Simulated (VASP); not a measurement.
# Lattice of MnAs across functionals and dispersion corrections, part 4 of 9

How close do the usual functionals, with and without dispersion, come to the cell of MnAs? The start is a cell from a database of measured crystal structures.

VASP 6.6.1, plane waves and PAW; the level of theory is named at each step.

Still holding for the runs below: A U on the itinerant d states of such a compound is hard to justify; it moves the bands at the Fermi level and favours large moments.

So far. Step 3 (Magnetic order: antiferromagnetic within the cell): The energy lies +92.6 meV an atom from the first pattern. The run ends antiferromagnetic with a largest moment of 3.93 μB, and the mesh shows no gap. Step 4 (Magnetic order: antiferromagnetic, q = (0, 0, 1/2)): The energy lies +51.0 meV an atom from the first pattern. The run ends antiferromagnetic with a largest moment of 3.95 μB, and the mesh shows no gap.

The database entry behind the starting cell differs from later determinations by our own check (0.1 to 0.3 % short, probably kX units), so it need not match the best structure at ambient conditions.

### 5. Magnetic order: antiferromagnetic, q = (1/2, 1/2, 1/2)

Level of this step: LDA, DFT+U (Mn d 4 eV), spin-polarised from an antiferromagnetic start; plane waves and PAW (Mn_pv, As) (VASP).

Next, a pattern with opposite moments, which needs a doubled cell; q is given in the reciprocal vectors of the primitive cell.

INCAR

```
SYSTEM = MnAs
PREC = Accurate
ENCUT = 400
EDIFF = 1E-06
NELM = 100
ISMEAR = -1
SIGMA = 0.05
LREAL = .FALSE.
ALGO = Normal
GGA = CA
NBANDS = 48
ISPIN = 2
MAGMOM = 4 -4 4 -4 0 0 0 0
LDAU = .TRUE.
LDAUTYPE = 2
LDAUL = 2 -1
LDAUU = 4 0
LDAUJ = 0 0
LDAUPRINT = 1
LASPH = .TRUE.
LMAXMIX = 4
LORBIT = 11
LWAVE = .FALSE.
LCHARG = .FALSE.
KPAR = 8
ISIF = 2
```

POSCAR

```
MnAs
1.0
    7.4200000000      0.0000000000      0.0000000000
    1.8550000000      3.2129542480      0.0000000000
    3.7100000000      0.0000000000      5.6910000000
Mn As
4 4
Direct
    0.0000000000      0.0000000000      0.0000000000
    0.5000000000      0.0000000000      0.0000000000
    0.7500000000      0.0000000000      0.5000000000
    0.2500000000      0.0000000000      0.5000000000
    0.7083333333      0.6666666667      0.2500000000
    0.2083333333      0.6666666667      0.2500000000
    0.7916666667      0.3333333333      0.7500000000
    0.2916666667      0.3333333333      0.7500000000
```

KPOINTS

```
Automatic mesh
0
Gamma
7 7 7
0 0 0
```

Potentials, in the order of the species: Mn_pv and As (PBE family, release 64).

Run with:

```sh
$ mpirun -np 8 vasp_std
```

Output:

```text
[... set-up lines as in an earlier step ...]
 entering main loop
       N       E                     dE             d eps       ncg     rms          rms(c)
DAV:   1     0.718215474461E+03    0.71822E+03   -0.33772E+04 14128   0.135E+03
DAV:   2     0.879606348232E+01   -0.70942E+03   -0.68164E+03 12656   0.421E+02
DAV:   3    -0.515710424261E+02   -0.60367E+02   -0.58124E+02 15720   0.126E+02
DAV:   4    -0.538548868884E+02   -0.22838E+01   -0.22719E+01 13912   0.226E+01
DAV:   5    -0.538902222855E+02   -0.35335E-01   -0.35326E-01 14608   0.336E+00    0.242E+01
DAV:   6    -0.533999201984E+02    0.49030E+00   -0.73529E+01 14528   0.731E+01    0.292E+01
DAV:   7    -0.516491140107E+02    0.17508E+01   -0.15964E+01 13080   0.351E+01    0.102E+01
DAV:   8    -0.518446565347E+02   -0.19554E+00   -0.17770E+00 15464   0.710E+00    0.600E+00
DAV:   9    -0.517733060732E+02    0.71350E-01   -0.17471E-01 15888   0.407E+00    0.270E+00
DAV:  10    -0.518115193307E+02   -0.38213E-01   -0.49625E-02 14344   0.177E+00    0.153E+00
DAV:  11    -0.518271682916E+02   -0.15649E-01   -0.21002E-02 16208   0.952E-01    0.380E-01
DAV:  12    -0.518283282476E+02   -0.11600E-02   -0.24667E-03 13256   0.263E-01    0.209E-01
DAV:  13    -0.518286716216E+02   -0.34337E-03   -0.36584E-04 15608   0.144E-01    0.479E-02
DAV:  14    -0.518286766468E+02   -0.50252E-05   -0.11345E-04 13824   0.673E-02    0.433E-02
DAV:  15    -0.518286851404E+02   -0.84935E-05   -0.22179E-05 13616   0.338E-02    0.128E-02
DAV:  16    -0.518286863200E+02   -0.11796E-05   -0.21561E-06 11576   0.111E-02    0.389E-03
DAV:  17    -0.518286863453E+02   -0.25351E-07   -0.51438E-07  6640   0.424E-03
   1 F= -.51828686E+02 E0= -.51814928E+02  d E =-.275175E-01  mag=    -0.0000
```

Elapsed: 52 s, on 8 MPI ranks of Intel Xeon 6975P-C (Granite Rapids), shared host; peak memory 3.8 GiB; 6.7 min of CPU time.

OUTCAR, selected parts (step 5):

```text
   k-points           NKPTS =     64   k-points in BZ     NKDIM =     64   number of bands    NBANDS=     48

   ENCUT  =  400.0 eV  29.40 Ry    5.42 a.u.  12.10  6.05 11.08*2*pi/ulx,y,z

   NELECT =      72.0000    total number of electrons

atom =   1  type =  1  l = 2

 onsite density matrix

spin component  1

  0.8983 -0.0034  0.0025  0.0269  0.0041
 -0.0034  0.8830  0.0001  0.0041  0.0230
  0.0025  0.0001  0.9102 -0.0001 -0.0015
  0.0269  0.0041 -0.0001  0.8783 -0.0034
  0.0041  0.0230 -0.0015 -0.0034  0.9030

spin component  2

  0.0922 -0.0054 -0.0024 -0.0739  0.0053
 -0.0054  0.1533 -0.0005  0.0061 -0.0801
 -0.0024 -0.0005  0.0683  0.0009  0.0014
 -0.0739  0.0061  0.0009  0.1463 -0.0054
  0.0053 -0.0801  0.0014 -0.0054  0.0983

 occupancies and eigenvectors

  o =  0.0401  v =  0.0000  0.0000  0.0000  0.0000  0.0000 -0.7117  0.2832 -0.0613 -0.4906  0.4109      0.0000  0.0000  0.0000  0.0000  0.0000  0.0000  0.0000  0.0000  0.0000  0.0000
  o =  0.0413  v =  0.0000  0.0000  0.0000  0.0000  0.0000  0.4056  0.5064  0.0000  0.2924  0.7025      0.0000  0.0000  0.0000  0.0000  0.0000  0.0000  0.0000  0.0000  0.0000  0.0000
  o =  0.0683  v =  0.0000  0.0000  0.0000  0.0000  0.0000  0.0342 -0.0254 -0.9979  0.0439 -0.0197      0.0000  0.0000  0.0000  0.0000  0.0000  0.0000  0.0000  0.0000  0.0000  0.0000
  o =  0.1918  v =  0.0000  0.0000  0.0000  0.0000  0.0000  0.4923  0.4113 -0.0193 -0.7123 -0.2842      0.0000  0.0000  0.0000  0.0000  0.0000  0.0000  0.0000  0.0000  0.0000  0.0000
  o =  0.2168  v =  0.0000  0.0000  0.0000  0.0000  0.0000 -0.2924  0.7025  0.0000  0.4056 -0.5064      0.0000  0.0000  0.0000  0.0000  0.0000  0.0000  0.0000  0.0000  0.0000  0.0000
  o =  0.8553  v = -0.5034 -0.4065  0.0329  0.7041  0.2906  0.0000  0.0000  0.0000  0.0000  0.0000      0.0000  0.0000  0.0000  0.0000  0.0000  0.0000  0.0000  0.0000  0.0000  0.0000
  o =  0.8721  v =  0.2668 -0.7324  0.0000 -0.4228  0.4622  0.0000  0.0000  0.0000  0.0000  0.0000      0.0000  0.0000  0.0000  0.0000  0.0000  0.0000  0.0000  0.0000  0.0000  0.0000
  o =  0.9095  v =  0.2042 -0.1035 -0.9495  0.1793 -0.1179  0.0000  0.0000  0.0000  0.0000  0.0000      0.0000  0.0000  0.0000  0.0000  0.0000  0.0000  0.0000  0.0000  0.0000  0.0000
  o =  0.9172  v =  0.6745 -0.2721  0.3121  0.4712 -0.3894  0.0000  0.0000  0.0000  0.0000  0.0000      0.0000  0.0000  0.0000  0.0000  0.0000  0.0000  0.0000  0.0000  0.0000  0.0000
  o =  0.9187  v = -0.4228 -0.4622  0.0000 -0.2668 -0.7324  0.0000  0.0000  0.0000  0.0000  0.0000      0.0000  0.0000  0.0000  0.0000  0.0000  0.0000  0.0000  0.0000  0.0000  0.0000

atom =   2  type =  1  l = 2

 onsite density matrix

spin component  1

spin component  2

 occupancies and eigenvectors

  o =  0.0401  v = -0.7117  0.2832 -0.0613 -0.4906  0.4109  0.0000  0.0000  0.0000  0.0000  0.0000      0.0000  0.0000  0.0000  0.0000  0.0000  0.0000  0.0000  0.0000  0.0000  0.0000
  o =  0.0413  v =  0.4056  0.5064  0.0000  0.2924  0.7025  0.0000  0.0000  0.0000  0.0000  0.0000      0.0000  0.0000  0.0000  0.0000  0.0000  0.0000  0.0000  0.0000  0.0000  0.0000
  o =  0.0683  v =  0.0342 -0.0254 -0.9979  0.0439 -0.0197  0.0000  0.0000  0.0000  0.0000  0.0000      0.0000  0.0000  0.0000  0.0000  0.0000  0.0000  0.0000  0.0000  0.0000  0.0000
  o =  0.1918  v =  0.4923  0.4113 -0.0193 -0.7123 -0.2842  0.0000  0.0000  0.0000  0.0000  0.0000      0.0000  0.0000  0.0000  0.0000  0.0000  0.0000  0.0000  0.0000  0.0000  0.0000
  o =  0.2168  v = -0.2924  0.7025  0.0000  0.4056 -0.5064  0.0000  0.0000  0.0000  0.0000  0.0000      0.0000  0.0000  0.0000  0.0000  0.0000  0.0000  0.0000  0.0000  0.0000  0.0000
  o =  0.8553  v =  0.0000  0.0000  0.0000  0.0000  0.0000 -0.5034 -0.4065  0.0329  0.7041  0.2906      0.0000  0.0000  0.0000  0.0000  0.0000  0.0000  0.0000  0.0000  0.0000  0.0000
[...]
occupancies and eigenvectors

  o =  0.0401  v = -0.7117 -0.2832 -0.0613  0.4906  0.4109  0.0000  0.0000  0.0000  0.0000  0.0000      0.0000  0.0000  0.0000  0.0000  0.0000  0.0000  0.0000  0.0000  0.0000  0.0000
  o =  0.0413  v =  0.4056 -0.5064  0.0000 -0.2924  0.7025  0.0000  0.0000  0.0000  0.0000  0.0000      0.0000  0.0000  0.0000  0.0000  0.0000  0.0000  0.0000  0.0000  0.0000  0.0000
  o =  0.0683  v =  0.0342  0.0254 -0.9979 -0.0439 -0.0197  0.0000  0.0000  0.0000  0.0000  0.0000      0.0000  0.0000  0.0000  0.0000  0.0000  0.0000  0.0000  0.0000  0.0000  0.0000
  o =  0.1918  v =  0.4923 -0.4113 -0.0193  0.7123 -0.2842  0.0000  0.0000  0.0000  0.0000  0.0000      0.0000  0.0000  0.0000  0.0000  0.0000  0.0000  0.0000  0.0000  0.0000  0.0000
  o =  0.2168  v = -0.2924 -0.7025  0.0000 -0.4056 -0.5064  0.0000  0.0000  0.0000  0.0000  0.0000      0.0000  0.0000  0.0000  0.0000  0.0000  0.0000  0.0000  0.0000  0.0000  0.0000
  o =  0.8553  v =  0.0000  0.0000  0.0000  0.0000  0.0000 -0.5034  0.4065  0.0329 -0.7041  0.2906      0.0000  0.0000  0.0000  0.0000  0.0000  0.0000  0.0000  0.0000  0.0000  0.0000
  o =  0.8721  v =  0.0000  0.0000  0.0000  0.0000  0.0000  0.2668  0.7324  0.0000  0.4228  0.4622      0.0000  0.0000  0.0000  0.0000  0.0000  0.0000  0.0000  0.0000  0.0000  0.0000
  o =  0.9095  v =  0.0000  0.0000  0.0000  0.0000  0.0000  0.2042  0.1035 -0.9495 -0.1793 -0.1179      0.0000  0.0000  0.0000  0.0000  0.0000  0.0000  0.0000  0.0000  0.0000  0.0000
  o =  0.9172  v =  0.0000  0.0000  0.0000  0.0000  0.0000  0.6745  0.2721  0.3121 -0.4712 -0.3894      0.0000  0.0000  0.0000  0.0000  0.0000  0.0000  0.0000  0.0000  0.0000  0.0000
  o =  0.9187  v =  0.0000  0.0000  0.0000  0.0000  0.0000 -0.4228  0.4622  0.0000  0.2668 -0.7324      0.0000  0.0000  0.0000  0.0000  0.0000  0.0000  0.0000  0.0000  0.0000  0.0000

 E-fermi :   6.5373

 spin component 1
 k-point     1 :       0.0000    0.0000    0.0000
  band No.  band energies     occupation
    ...
     29       3.2337      1.00000
     30       4.6172      1.00000
     31       4.6447      1.00000
     32       5.6193      1.00000
     33       5.7519      1.00000
     34       6.8346      0.00261
     35       7.1874      0.00000
     36       7.2149      0.00000
     37       7.2554      0.00000
     38       7.5414      0.00000
    ...

 k-point     2 :       0.1429    0.0000    0.0000
  band No.  band energies     occupation
    ...
     30       4.5896      1.00000
     31       4.6408      1.00000
     32       5.5910      1.00000
     33       5.5955      1.00000
     34       6.5104      0.63118
     35       6.6495      0.09587
     36       7.1473      0.00001
     37       7.3278      0.00000
     38       7.5880      0.00000
     39       7.9973      0.00000
    ...

  Total        0.7083910      1.3839458      3.1390529      0.5850476      0.0000000     -0.0000000
  in kB        8.3653980     16.3430317     37.0691118      6.9088334      0.0000000     -0.0000000
  external PRESSURE =      20.5925139 kB  Pullay stress =       0.0000000 kB

 POSITION                                       TOTAL-FORCE (eV/Angst)
 -----------------------------------------------------------------------------------
      0.00000      0.00000      0.00000        -0.167562      0.096742     -0.133640
      3.71000      0.00000      0.00000        -0.167562      0.096742     -0.133640
      7.42000      0.00000      2.84550        -0.167562      0.096742      0.133640
      3.71000      0.00000      2.84550        -0.167562      0.096742      0.133640
      7.42000      2.14197      1.42275         0.166625     -0.096201      0.000000
      3.71000      2.14197      1.42275         0.166625     -0.096201      0.000000
      9.27500      1.07098      4.26825         0.168500     -0.097284      0.000000
      5.56500      1.07098      4.26825         0.168500     -0.097284      0.000000
 -----------------------------------------------------------------------------------
    total drift:                               -0.000008      0.000005     -0.000000

  FREE ENERGIE OF THE ION-ELECTRON SYSTEM (eV)
  ---------------------------------------------------
  free  energy   TOTEN  =       -51.8286863453 eV

  energy  without entropy=      -51.8011688709  energy(sigma->0) =      -51.81492761

 magnetization (x)
# of ion       s       p       d       tot
------------------------------------------
    1        0.023   0.025   3.906   3.953
    2       -0.023  -0.025  -3.906  -3.953
    3        0.023   0.025   3.906   3.953
    4       -0.023  -0.025  -3.906  -3.953
    5        0.005  -0.085   0.003  -0.077
    6       -0.005   0.085  -0.003   0.077
    7        0.000   0.000   0.000   0.000
    8        0.000   0.000   0.000   0.000
--------------------------------------------------
tot          0.000   0.000   0.000   0.000

[... 15 further parts left out ...]
```

At this level the cell is under a pressure of 2.1 GPa, so at these settings it is away from equilibrium.

This step gave:

```
irreducible k-points    : 64
symmetry operations     : 4
free energy (TOTEN)     : -51.8287 eV
energy at zero smearing : -51.8149 eV
Fermi energy            : 6.537 eV
pressure                : 2.059 GPa
```

Spin moment in the PAW sphere by atom:

```csv
atom,spin moment in the PAW sphere (μB)
Mn1,3.95
Mn2,-3.95
Mn3,3.95
Mn4,-3.95
As5,-0.08
As6,0.08
As7,0.00
As8,0.00
```

Force by atom:

```csv
atom,x (eV/Å),y (eV/Å),z (eV/Å),size
Mn1,-0.168,0.097,-0.134,0.235
Mn2,-0.168,0.097,-0.134,0.235
Mn3,-0.168,0.097,0.134,0.235
Mn4,-0.168,0.097,0.134,0.235
As5,0.167,-0.096,0.000,0.192
As6,0.167,-0.096,0.000,0.192
As7,0.169,-0.097,0.000,0.195
As8,0.169,-0.097,0.000,0.195
```

The energy lies +60.6 meV an atom from the first pattern. The run ends antiferromagnetic with a largest moment of 3.95 μB, and the mesh shows no gap.

(Part 4 of 9 ends here.)

[Lines on the potential files, build, host, timing and source positions are cut from VASP's logs without a mark.]

[Logs are printed without paths, hosts, clocks, repeated set-up lines and the standing remarks that a program may print on its own settings, such as how far it seeks lower states.]

[Hosts, paths, dates, database ids (printed as entryN), source tags and the programs' standing remarks are cut or masked in the printed files.]

[A measured line is paired with the nearest computed mode of its activity, which favours agreement.]

[In band tables of VASP the shares of atoms and orbitals are scaled to a sum of 1 inside the atoms' spheres.]
